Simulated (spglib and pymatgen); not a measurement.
```cif
data_Hg7K2
_chemical_formula_sum 'K2 Hg7'
_space_group_name_H-M_alt 'P-3m1'
_space_group_IT_number 164
_space_group_name_Hall '-P 3 2"'
_cell_length_a 6.95968
_cell_length_b 6.95968
_cell_length_c 6.35137
_cell_angle_alpha 90.000
_cell_angle_beta 90.000
_cell_angle_gamma 120.000
loop_
_atom_site_label
_atom_site_type_symbol
_atom_site_symmetry_multiplicity
_atom_site_Wyckoff_symbol
_atom_site_fract_x
_atom_site_fract_y
_atom_site_fract_z
_atom_site_occupancy
K1 K 2 d 0.66667 0.33333 0.15981 1
Hg1 Hg 6 i 0.18195 0.36390 0.33209 1
Hg2 Hg 1 a 0.00000 0.00000 0.00000 1
```

Problem. What layers does a cut along (100) meet, and what is the surface unit cell?

Solution. Surface mesh 6.351 Å × 6.960 Å, angle 90.0°, area 44.20 Å². The stacking repeats (up to a lateral shift) every 6.027 Å. Layers (atoms within 0.1 Å grouped), per mesh:

```tsv
layer	height (Å)	atoms	gap to next (Å)
1	0.00	Hg	0.18
2	0.18	K	0.91
3	1.10	Hg2	1.10
4	2.19	Hg	1.10
5	3.29	Hg2	0.91
6	4.20	K	0.18
7	4.39	Hg	1.64
```

Coordinates from mp-31473 of the Materials Project (computed, not measured). Worked out with spglib and pymatgen to 0.01 Å.
